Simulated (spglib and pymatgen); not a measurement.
# PbICl in Pnma

Space group Pnma (No. 62); a = 8.330 Å, b = 4.632 Å, c = 9.872 Å, α = β = γ = 90.00°

| atom | site | symmetry | x | y | z |
|---|---|---|---|---|---|
| Pb | 4c | .m. | 0.2036 | 0.2500 | 0.1226 |
| I | 4c | .m. | 0.0321 | 0.7500 | 0.3303 |
| Cl | 4c | .m. | 0.3604 | 0.2500 | 0.4418 |

Question: List all atoms of the conventional cell.

Answer: 12 atoms, in fractional coordinates:

```csv
atom,x,y,z
Pb,0.2036,0.2500,0.1226
Pb,0.2964,0.7500,0.6226
Pb,0.7036,0.2500,0.3774
Pb,0.7964,0.7500,0.8774
I,0.0321,0.7500,0.3303
I,0.4679,0.2500,0.8303
I,0.5321,0.7500,0.1697
I,0.9679,0.2500,0.6697
Cl,0.1396,0.7500,0.9418
Cl,0.3604,0.2500,0.4418
Cl,0.6396,0.7500,0.5582
Cl,0.8604,0.2500,0.0582
```

Coordinates from mp-23053 of the Materials Project (computed, not measured). Analysis: spglib and pymatgen, 0.01 Å.
